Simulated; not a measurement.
# OH on Al(110): change of the work function, part 2 of 5

Aim: the work function of Al(110) at several coverages of OH (longbridge site), and the dipole that each adsorbate carries.

Plane-wave DFT, PBE, built-in PAW (the session's first sound run).

So far, work function, upper face (eV): step 2 (the clean slab) 3.99.

### Step 3. Adsorbate added, k-mesh 3×4×1, coverage 0.111 ML

System of this step: OH/Al(110). The cell holds 47 atoms: 45 Al, 1 O and 1 H. Cell: a = 12.150 Å, b = 8.591 Å, c = 25.115 Å, α = 90.0°, β = 90.0°, γ = 90.0°. Vacuum lies along c.

The clean slab as it ended is repeated in the plane and the adsorbate is set on one face; the cell's size fixes the coverage, and the k-mesh shrinks with it to keep the sampling density about even. Adsorbate and upper layers relax, since the dipole depends on the height.

input.yaml reads:

```yaml
crystal:
  lattice:
    - [12.15, 0.0, 0.0]
    - [0.0, 8.5913473914, 0.0]
    - [0.0, 0.0, 25.1145817776]
  atoms:
    - { symbol: Al, position: [0.0, 0.0, 0.3583575502] }
    - { symbol: Al, position: [0.1666666667, 0.1666666667, 0.4153718873] }
    - { symbol: Al, position: [0.0, 0.0, 0.4712208211] }
    - { symbol: Al, position: [0.1666666667, 0.1666666667, 0.5299924857] }
    - { symbol: Al, position: [0.0, 0.0, 0.5827125415] }
    - { symbol: Al, position: [0.0, 0.3333333333, 0.3583575502] }
    - { symbol: Al, position: [0.1666666667, 0.5, 0.4153718873] }
    - { symbol: Al, position: [0.0, 0.3333333333, 0.4712208211] }
    - { symbol: Al, position: [0.1666666667, 0.5, 0.5299924857] }
    - { symbol: Al, position: [0.0, 0.3333333333, 0.5827125415] }
    - { symbol: Al, position: [0.0, 0.6666666667, 0.3583575502] }
    - { symbol: Al, position: [0.1666666667, 0.8333333333, 0.4153718873] }
    - { symbol: Al, position: [0.0, 0.6666666667, 0.4712208211] }
    - { symbol: Al, position: [0.1666666667, 0.8333333333, 0.5299924857] }
    - { symbol: Al, position: [0.0, 0.6666666667, 0.5827125415] }
    - { symbol: Al, position: [0.3333333333, 0.0, 0.3583575502] }
    - { symbol: Al, position: [0.5, 0.1666666667, 0.4153718873] }
    - { symbol: Al, position: [0.3333333333, 0.0, 0.4712208211] }
    - { symbol: Al, position: [0.5, 0.1666666667, 0.5299924857] }
    - { symbol: Al, position: [0.3333333333, 0.0, 0.5827125415] }
    - { symbol: Al, position: [0.3333333333, 0.3333333333, 0.3583575502] }
    - { symbol: Al, position: [0.5, 0.5, 0.4153718873] }
    - { symbol: Al, position: [0.3333333333, 0.3333333333, 0.4712208211] }
    - { symbol: Al, position: [0.5, 0.5, 0.5299924857] }
    - { symbol: Al, position: [0.3333333333, 0.3333333333, 0.5827125415] }
    - { symbol: Al, position: [0.3333333333, 0.6666666667, 0.3583575502] }
    - { symbol: Al, position: [0.5, 0.8333333333, 0.4153718873] }
    - { symbol: Al, position: [0.3333333333, 0.6666666667, 0.4712208211] }
    - { symbol: Al, position: [0.5, 0.8333333333, 0.5299924857] }
    - { symbol: Al, position: [0.3333333333, 0.6666666667, 0.5827125415] }
    - { symbol: Al, position: [0.6666666667, 0.0, 0.3583575502] }
    - { symbol: Al, position: [0.8333333333, 0.1666666667, 0.4153718873] }
    - { symbol: Al, position: [0.6666666667, 0.0, 0.4712208211] }
    - { symbol: Al, position: [0.8333333333, 0.1666666667, 0.5299924857] }
    - { symbol: Al, position: [0.6666666667, 0.0, 0.5827125415] }
    - { symbol: Al, position: [0.6666666667, 0.3333333333, 0.3583575502] }
    - { symbol: Al, position: [0.8333333333, 0.5, 0.4153718873] }
    - { symbol: Al, position: [0.6666666667, 0.3333333333, 0.4712208211] }
    - { symbol: Al, position: [0.8333333333, 0.5, 0.5299924857] }
    - { symbol: Al, position: [0.6666666667, 0.3333333333, 0.5827125415] }
    - { symbol: Al, position: [0.6666666667, 0.6666666667, 0.3583575502] }
    - { symbol: Al, position: [0.8333333333, 0.8333333333, 0.4153718873] }
    - { symbol: Al, position: [0.6666666667, 0.6666666667, 0.4712208211] }
    - { symbol: Al, position: [0.8333333333, 0.8333333333, 0.5299924857] }
    - { symbol: Al, position: [0.6666666667, 0.6666666667, 0.5827125415] }
    - { symbol: O, position: [0.1666666667, 0.0, 0.6026212943] }
    - { symbol: H, position: [0.1666666667, 0.0, 0.6416424498] }
kpoints:
  mp_grid: { grid: [3, 4, 1] }
hamiltonian:
  xc: pbe
scf:
  occupations: { method: fermi_dirac, width: 0.1 }
  convergence: { dr2_threshold: 1.0e-08 }
efield:
  axis: 3
  dipole_correction: true
  ramp_position: 0.97
  ramp_width: 0.06
relax:
  f_tol: 0.02
  max_steps: 60
  constraints:
    - { sites: [0, 1, 5, 6, 10, 11, 15, 16, 20, 21, 25, 26, 30, 31, 35, 36, 40, 41] }
output:
  bader: true
  write_potential: true
  write_density: true
  volumetric_format: npy
```

Command:

```console
$ dft run input.yaml --threads 4 --pin off --max-ram 6144MiB --backend cpu --events-out ev --progress --plain --runs-dir out
```

Numbers of over 12 decimals in the logs are rounded to 6 here.

Output:

```text
[...]
Crystal: 47 atoms, lattice volume = 2621.582 Å³
Basis set: ecut = 420 eV, 51283 PW (Γ), exchange–correlation on 180×120×360 points (8 copies of the dense FFT grid, shifted against one another)
Bands: 118, of which v1, the nominal top of the filled ones, is band 71 counted from 1 (70 counted from 0)
Symmetry: 4 space group operations
[...]
k-points: 6 of 12
[...]
SCF iter   1: F=—  HF=-24758.353830 eV  |F-HF|=—  |Δ(HF+E_count)|=         —  Δρ=1.17e-3  dr2=1.47e-1  ethr=1.77e-3  p=0.033 e·Å  D=2.25e-3 V/Å  ΔV_dip=-0.06 eV  dr2_dipole=2.30e-2  V_vac-E_F(+/−)=3.94/4.00 eV  ⟨swp⟩=10.0  Hψ=4480  notcnv=0  defer=6
[...]
SCF iter   8: F=-24758.354635 eV  HF=-24758.354635 eV  |F-HF|=1.06e-8  |Δ(HF+E_count)|=   5.81e-8  Δρ=1.68e-7  dr2=1.55e-9  ethr=7.04e-12  p=0.150 e·Å  D=1.04e-2 V/Å  ΔV_dip=-0.26 eV  dr2_dipole=1.62e-11  V_vac-E_F(+/−)=3.75/4.01 eV  ⟨swp⟩=10.2  Hψ=4443  notcnv=0
SCF 1 converged in 8 iterations: F = -24758.354635 eV  dr2 = 1.55e-9
[...]
relax step   1: F+E_penalty+E_count = -24758.35463460 eV  Δ(F+E_penalty+E_count) = +0.000e0 eV  max|allowed force component| = 1.148e0 eV/Å  Δτ_max = 0.0000 Å  (8 SCF iters, accepted)
[...]
SCF iter   8: F=-24758.585256 eV  HF=-24758.585256 eV  |F-HF|=1.78e-8  |Δ(HF+E_count)|=   1.60e-7  Δρ=1.91e-7  dr2=2.08e-9  ethr=7.04e-12  p=0.159 e·Å  D=1.10e-2 V/Å  ΔV_dip=-0.28 eV  dr2_dipole=1.16e-15  V_vac-E_F(+/−)=3.75/4.03 eV  ⟨swp⟩=11.2  Hψ=4559  notcnv=0
SCF 2 converged in 8 iterations: F = -24758.585256 eV  dr2 = 2.08e-9
[...]
relax step   2: F+E_penalty+E_count = -24758.58525636 eV  Δ(F+E_penalty+E_count) = -2.306e-1 eV  max|allowed force component| = 1.101e0 eV/Å  Δτ_max = 0.1177 Å  (8 SCF iters, accepted)
SCF iter   1: F=—  HF=-24758.953158 eV  |F-HF|=—  |Δ(HF+E_count)|=         —  Δρ=5.57e-3  dr2=4.20e-1  ethr=1.55e-3  p=0.159 e·Å  D=1.10e-2 V/Å  ΔV_dip=-0.28 eV  dr2_dipole=3.73e-3  V_vac-E_F(+/−)=3.76/4.04 eV  ⟨swp⟩=5.7  Hψ=2182  notcnv=0  defer=16
[...]
SCF iter   8: F=-24758.857474 eV  HF=-24758.857474 eV  |F-HF|=1.51e-8  |Δ(HF+E_count)|=   1.01e-7  Δρ=1.94e-7  dr2=1.72e-9  ethr=7.04e-12  p=0.165 e·Å  D=1.14e-2 V/Å  ΔV_dip=-0.29 eV  dr2_dipole=5.58e-12  V_vac-E_F(+/−)=3.75/4.03 eV  ⟨swp⟩=10.7  Hψ=4562  notcnv=0
SCF 3 converged in 8 iterations: F = -24758.857474 eV  dr2 = 1.72e-9
[...]
relax step   3: F+E_penalty+E_count = -24758.85747384 eV  Δ(F+E_penalty+E_count) = -2.722e-1 eV  max|allowed force component| = 7.576e-1 eV/Å  Δτ_max = 0.1979 Å  (8 SCF iters, accepted)
[...]
relax step   4: F+E_penalty+E_count = -24759.17135191 eV  Δ(F+E_penalty+E_count) = -3.139e-1 eV  max|allowed force component| = 5.959e-1 eV/Å  Δτ_max = 0.1974 Å  (8 SCF iters, accepted)
[...]
relax step   5: F+E_penalty+E_count = -24759.41018520 eV  Δ(F+E_penalty+E_count) = -2.388e-1 eV  max|allowed force component| = 2.151e-1 eV/Å  Δτ_max = 0.1954 Å  (8 SCF iters, accepted)
[...]
relax step   6: F+E_penalty+E_count = -24759.50693210 eV  Δ(F+E_penalty+E_count) = -9.675e-2 eV  max|allowed force component| = 3.416e-1 eV/Å  Δτ_max = 0.2000 Å  (8 SCF iters, accepted)
[...]
relax step   7: F+E_penalty+E_count = -24759.51527609 eV  Δ(F+E_penalty+E_count) = -8.344e-3 eV  max|allowed force component| = 1.230e-1 eV/Å  Δτ_max = 0.0616 Å  (7 SCF iters, accepted)
SCF iter   1: F=—  HF=-24759.515011 eV  |F-HF|=—  |Δ(HF+E_count)|=         —  Δρ=1.51e-4  dr2=5.39e-4  ethr=4.00e-6  p=0.242 e·Å  D=1.67e-2 V/Å  ΔV_dip=-0.42 eV  dr2_dipole=6.57e-6  V_vac-E_F(+/−)=3.60/4.02 eV  ⟨swp⟩=4.0  Hψ=1781  notcnv=0  defer=28
[...]
SCF iter   6: F=-24759.515553 eV  HF=-24759.515553 eV  |F-HF|=1.19e-8  |Δ(HF+E_count)|=   1.20e-7  Δρ=1.67e-7  dr2=1.18e-9  ethr=7.04e-12  p=0.242 e·Å  D=1.67e-2 V/Å  ΔV_dip=-0.42 eV  dr2_dipole=1.38e-11  V_vac-E_F(+/−)=3.60/4.02 eV  ⟨swp⟩=10.8  Hψ=4727  notcnv=0
SCF 8 converged in 6 iterations: F = -24759.515553 eV  dr2 = 1.18e-9
relax step   8: F+E_penalty+E_count = -24759.51555252 eV  Δ(F+E_penalty+E_count) = -2.764e-4 eV  max|allowed force component| = 4.687e-3 eV/Å  Δτ_max = 0.0065 Å  (6 SCF iters, accepted)
NSCF: frozen V_eff on 6 k-points
[...]
SCF converged after 6 iterations
Free energy (F): -24759.515553 eV
[...]
Internal energy: -24758.926216 eV  (E = F + TS)
E sigma→0 (E₀):  -24759.220884 eV
Entropy (-TS):   -0.589336 eV (-12.539 meV/atom)
Fermi energy:    -0.390865 eV
Dipole field:    D = 0.016675 V/Å  (p = 0.241579 e·Å, saw-weighted, corrected)
Work function:   Φ+ = 3.5986 eV   Φ− = 4.0174 eV
[...]
--- Forces (eV/Å), atoms counted from 1 ---
  atom   1  Al    -0.03292108     0.00000000     0.24426411
  atom   2  Al     0.00000000    -0.05709402    -0.32229785
  atom   3  Al     0.00226816    -0.00000000    -0.00468725
  atom   4  Al     0.00000000    -0.00016860     0.00199190
  atom   5  Al    -0.00131232     0.00000000     0.00215320
  atom   6  Al    -0.00740710    -0.03626298     0.19912801
  atom   7  Al     0.00000000     0.00000000    -0.16886456
  atom   8  Al    -0.00012521    -0.00157061     0.00030081
  atom   9  Al    -0.00000000     0.00000000     0.00166799
  atom  10  Al    -0.00050260    -0.00264951     0.00049096
  atom  11  Al    -0.00740710     0.03626298     0.19912801
  atom  12  Al     0.00000000     0.05709402    -0.32229785
  atom  13  Al    -0.00012521     0.00157061     0.00030081
  atom  14  Al    -0.00000000     0.00016860     0.00199190
  atom  15  Al    -0.00050260     0.00264951     0.00049096
  atom  16  Al     0.03292108    -0.00000000     0.24426411
  atom  17  Al     0.03231122    -0.01058106    -0.19034965
  atom  18  Al    -0.00226816     0.00000000    -0.00468725
  atom  19  Al    -0.00181714     0.00015778     0.00304339
  atom  20  Al     0.00131232    -0.00000000     0.00215320
  atom  21  Al     0.00740710    -0.03626298     0.19912801
  atom  22  Al     0.08293440     0.00000000    -0.14141215
  atom  23  Al     0.00012521    -0.00157061     0.00030081
  atom  24  Al    -0.00195621    -0.00000000     0.00086173
  atom  25  Al     0.00050260    -0.00264951     0.00049096
  atom  26  Al     0.00740710     0.03626298     0.19912801
  atom  27  Al     0.03231122     0.01058106    -0.19034965
  atom  28  Al     0.00012521     0.00157061     0.00030081
  atom  29  Al    -0.00181714    -0.00015778     0.00304339
  atom  30  Al     0.00050260     0.00264951     0.00049096
  atom  31  Al    -0.00000000     0.00000000     0.11987955
  atom  32  Al    -0.03231122    -0.01058106    -0.19034965
  atom  33  Al    -0.00000000     0.00000000     0.00110296
  atom  34  Al     0.00181714     0.00015778     0.00304339
  atom  35  Al     0.00000000    -0.00000000    -0.00074370
  atom  36  Al    -0.00000000    -0.04506437     0.22387898
  atom  37  Al    -0.08293440    -0.00000000    -0.14141215
  atom  38  Al    -0.00000000    -0.00019833    -0.00392404
  atom  39  Al     0.00195621     0.00000000     0.00086173
  atom  40  Al    -0.00000000    -0.00159454    -0.00152380
  atom  41  Al    -0.00000000     0.04506437     0.22387898
  atom  42  Al    -0.03231122     0.01058106    -0.19034965
  atom  43  Al     0.00000000     0.00019833    -0.00392404
  atom  44  Al     0.00181714    -0.00015778     0.00304339
  atom  45  Al     0.00000000     0.00159454    -0.00152380
  atom  46  O      0.00000000    -0.00000000    -0.00417035
  atom  47  H     -0.00000000     0.00000000     0.00205391
  max |Σ_I F_I| component: 1.04e-5 eV/Å
--- Band table (eV; the first three rows and the last of 6) ---
  k-point 0: bands = [... 67 lower, -0.9359, -0.8058, -0.7998, -0.7122, -0.6680, -0.3163, -0.2619, -0.1852, ... 43 higher]
  k-point 1: bands = [... 67 lower, -0.6619, -0.5810, -0.2753, -0.2350, -0.1944, -0.1021, 0.0480, 0.0547, ... 43 higher]
  k-point 2: bands = [... 67 lower, -0.7963, -0.7298, -0.6414, -0.5939, -0.5742, -0.5352, -0.4977, 0.2670, ... 43 higher]
  k-point 5: bands = [... 67 lower, -0.6731, -0.6655, -0.1739, 0.0409, 0.1367, 0.2379, 0.2680, 0.2864, ... 43 higher]
--- Relaxed structure (8 steps of the walk, 8 accepted, 0 SCFs on fresh bases) ---
  F+E_penalty+E_count = -24759.51555252 eV   max|allowed force component| = 4.687e-3 eV/Å
  atoms:
    - { symbol: Al, position: [1.6666660959142907e-11, 0.0, 0.358358] }
    - { symbol: Al, position: [0.166667, 0.166667, 0.415372] }
    - { symbol: Al, position: [-0.00203812, 0, 0.472466] }
    - { symbol: Al, position: [0.166667, 0.172156, 0.523568] }
    - { symbol: Al, position: [0.039677, 0, 0.593996] }
    - { symbol: Al, position: [1.6666660959142907e-11, 0.333333, 0.358358] }
    - { symbol: Al, position: [0.166667, 0.500000, 0.415372] }
    - { symbol: Al, position: [-0.00176757, 0.333483, 0.470353] }
    - { symbol: Al, position: [0.166667, 0.500000, 0.528040] }
    - { symbol: Al, position: [0.00269842, 0.330622, 0.581015] }
    - { symbol: Al, position: [1.6666660959142907e-11, 0.666667, 0.358358] }
    - { symbol: Al, position: [0.166667, 0.833333, 0.415372] }
    - { symbol: Al, position: [-0.00176757, 0.666517, 0.470353] }
    - { symbol: Al, position: [0.166667, 0.827844, 0.523568] }
    - { symbol: Al, position: [0.00269842, 0.669378, 0.581015] }
    - { symbol: Al, position: [0.333333, 0.0, 0.358358] }
    - { symbol: Al, position: [0.500000, 0.166667, 0.415372] }
    - { symbol: Al, position: [0.335371, 0, 0.472466] }
    - { symbol: Al, position: [0.496366, 0.162473, 0.530390] }
    - { symbol: Al, position: [0.293657, 0, 0.593996] }
    - { symbol: Al, position: [0.333333, 0.333333, 0.358358] }
    - { symbol: Al, position: [0.500000, 0.500000, 0.415372] }
    - { symbol: Al, position: [0.335101, 0.333483, 0.470353] }
    - { symbol: Al, position: [0.499798, 0.500000, 0.529560] }
    - { symbol: Al, position: [0.330635, 0.330622, 0.581015] }
    - { symbol: Al, position: [0.333333, 0.666667, 0.358358] }
    - { symbol: Al, position: [0.500000, 0.833333, 0.415372] }
    - { symbol: Al, position: [0.335101, 0.666517, 0.470353] }
    - { symbol: Al, position: [0.496366, 0.837527, 0.530390] }
    - { symbol: Al, position: [0.330635, 0.669378, 0.581015] }
    - { symbol: Al, position: [0.666667, 0.0, 0.358358] }
    - { symbol: Al, position: [0.833333, 0.166667, 0.415372] }
    - { symbol: Al, position: [0.666667, 0, 0.470522] }
    - { symbol: Al, position: [0.836967, 0.162473, 0.530390] }
    - { symbol: Al, position: [0.666667, 0, 0.581417] }
    - { symbol: Al, position: [0.666667, 0.333333, 0.358358] }
    - { symbol: Al, position: [0.833333, 0.500000, 0.415372] }
    - { symbol: Al, position: [0.666667, 0.330776, 0.471231] }
    - { symbol: Al, position: [0.833536, 0.500000, 0.529560] }
    - { symbol: Al, position: [0.666667, 0.332117, 0.581178] }
    - { symbol: Al, position: [0.666667, 0.666667, 0.358358] }
    - { symbol: Al, position: [0.833333, 0.833333, 0.415372] }
    - { symbol: Al, position: [0.666667, 0.669224, 0.471231] }
    - { symbol: Al, position: [0.836967, 0.837527, 0.530390] }
    - { symbol: Al, position: [0.666667, 0.667883, 0.581178] }
    - { symbol: O, position: [0.166667, 0, 0.640567] }
    - { symbol: H, position: [0.166667, 0, 0.679189] }
--- Bader charges: 47 sites ---
  site symbol  charge [e]  shift [e]
     0     Al      0.0496     0.0000
     1     Al     -0.0083     0.0002
     2     Al     -0.0208     0.0000
     3     Al     -0.1430     0.0004
     4     Al      0.6427     0.0002
     5     Al      0.0620     0.0002
     6     Al     -0.0390     0.0000
     7     Al     -0.0675     0.0004
     8     Al     -0.0061     0.0000
     9     Al     -0.0116     0.0003
    10     Al      0.0620     0.0002
    11     Al     -0.0082     0.0002
    12     Al     -0.0675     0.0004
    13     Al     -0.1430     0.0004
    14     Al     -0.0117     0.0003
    15     Al      0.0496     0.0000
    16     Al     -0.0370     0.0000
    17     Al     -0.0208     0.0000
    18     Al      0.0329     0.0000
    19     Al      0.6427     0.0002
    20     Al      0.0620     0.0002
    21     Al     -0.0215     0.0000
    22     Al     -0.0675     0.0004
    23     Al      0.0513     0.0000
    24     Al     -0.0116     0.0003
    25     Al      0.0620     0.0002
    26     Al     -0.0369     0.0000
    27     Al     -0.0675     0.0004
    28     Al      0.0329     0.0000
    29     Al     -0.0117     0.0003
    30     Al      0.0530     0.0001
    31     Al     -0.0369     0.0000
    32     Al     -0.0881     0.0003
    33     Al      0.0329     0.0000
    34     Al      0.0335     0.0003
    35     Al      0.0599     0.0001
    36     Al     -0.0215     0.0000
    37     Al     -0.0829     0.0004
    38     Al      0.0513     0.0000
    39     Al      0.0128     0.0003
    40     Al      0.0599     0.0001
    41     Al     -0.0370     0.0000
    42     Al     -0.0829     0.0004
    43     Al      0.0329     0.0000
    44     Al      0.0128     0.0003
    45      O     -1.5248     0.0030
    46      H      0.5765     0.0021
  estimated error of the sums over rays = 5.6e-4 e
```

Elapsed: 11 min, on 4 threads of Arm Neoverse V1, shared host; peak memory 4.8 GiB.

Step by step:

```tsv
step	energy less that of the first step (eV)	largest force component (eV/Å)
1	0.0000	1.1477
2	-0.2306	1.1014
3	-0.5028	0.7576
4	-0.8167	0.5959
5	-1.0556	0.2151
6	-1.1523	0.3416
7	-1.1606	0.1230
8	-1.1609	0.0047
```

The run keeps the 4 symmetry operations that it works with, so distortions that break them were not tested.

The atoms that moved most (Å):

```tsv
atom	dx	dy	dz	length
O46	0.000	0.000	0.953	0.953
H47	0.000	0.000	0.943	0.943
Al20	-0.482	0.000	0.283	0.559
Al5	0.482	0.000	0.283	0.559
Al4	0.000	0.047	-0.161	0.168
Al14	0.000	-0.047	-0.161	0.168
Al30	-0.033	0.023	-0.043	0.059
Al15	0.033	0.023	-0.043	0.059
```

This step gave:

| Property | Result |
| --- | --- |
| energy at zero smearing | -24759.2209 eV |
| work function, upper face | 3.599 eV |
| work function, lower face | 4.017 eV |
| dipole along the normal | 0.2416 e·Å |
| step between the vacuum levels | -0.4188 eV |

Running mean over 1.432 Å of the planar mean; the ramp of the sawtooth is left out. Electron's electrostatic potential energy less the Fermi level against z:

```tsv
z (Å)	electron's electrostatic potential energy less the Fermi level (eV)
4	4.02
5	4.01
6	3.98
7	3.62
8	0.712
9	-3.57
10	-4.59
11	-4.76
12	-4.67
13	-4.63
14	-4.61
15	-2.41
16	1.67
17	3.32
18	3.56
19	3.60
20	3.60
21	3.60
22	3.60
```

The relaxation took 8 steps and lowered the energy by 1.2 eV; the largest force on the free atoms ends at 0.0047 eV/Å.

The covered face has 3.60 eV, -0.40 eV against the clean one; the bare back face has moved by +0.03 eV, a measure of how thin the slab is.

[end of part 2 of 5]

[Logs are printed without paths, hosts, clocks, repeated set-up lines and the standing remarks that a program may print on its own settings, such as how far it seeks lower states.]

[Hosts, paths, dates, database ids (printed as entryN), source tags and the programs' standing remarks are cut or masked in the printed files.]

[Maps of the electrostatic potential energy from the program leave out the sawtooth potential of an applied field or a dipole correction, so their vacuum need not be flat; planar profiles and work functions include it.]
